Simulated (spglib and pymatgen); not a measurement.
Cs₃PdF₅ structure problem

A powder of Cs$_{3}$PdF$_{5}$ is tetragonal.

Simulated powder pattern, Mo Kα, λ = 0.71073 Å (kinematic, ideal powder, no thermal factors, no anomalous dispersion; the 18 strongest lines at most, above 1 %, up to 2θ = 45°):

```json
[
 {"2θ (°)": "11.59", "I/Imax (%)": "12"},
 {"2θ (°)": "12.05", "I/Imax (%)": "100"},
 {"2θ (°)": "12.29", "I/Imax (%)": "34"},
 {"2θ (°)": "13.12", "I/Imax (%)": "47"},
 {"2θ (°)": "14.67", "I/Imax (%)": "27"},
 {"2θ (°)": "16.41", "I/Imax (%)": "12"},
 {"2θ (°)": "16.92", "I/Imax (%)": "33"},
 {"2θ (°)": "19.18", "I/Imax (%)": "26"},
 {"2θ (°)": "21.23", "I/Imax (%)": "23"},
 {"2θ (°)": "21.71", "I/Imax (%)": "11"},
 {"2θ (°)": "22.33", "I/Imax (%)": "14"},
 {"2θ (°)": "23.29", "I/Imax (%)": "11"},
 {"2θ (°)": "24.80", "I/Imax (%)": "10"},
 {"2θ (°)": "26.42", "I/Imax (%)": "15"},
 {"2θ (°)": "27.96", "I/Imax (%)": "8.3"},
 {"2θ (°)": "28.87", "I/Imax (%)": "7.8"},
 {"2θ (°)": "33.77", "I/Imax (%)": "11"},
 {"2θ (°)": "33.86", "I/Imax (%)": "9.4"}
]
```

Problem. Assign Miller indices and find the cell.

Solution. Centring P, a = b = 7.8720 Å, c = 6.6406 Å, α = β = γ = 90.00°. Lines: 11.59° (210), 12.05° (201), 12.29° (002), 13.12° (211), 14.67° (220), 16.41° (310), 16.92° (212), 19.18° (222), 21.23° (203), 21.71° (401), 22.33° (411), 23.29° (420), 24.80° (412), 26.42° (422), 27.96° (403), 28.87° (224), 33.77° (621), 33.86° (602). The structure behind the pattern has space group P4/mbm (No. 127); the lines alone need not fix it.

Coordinates from mp-1213701 of the Materials Project (computed, not measured). Analysis: spglib and pymatgen, 0.01 Å.
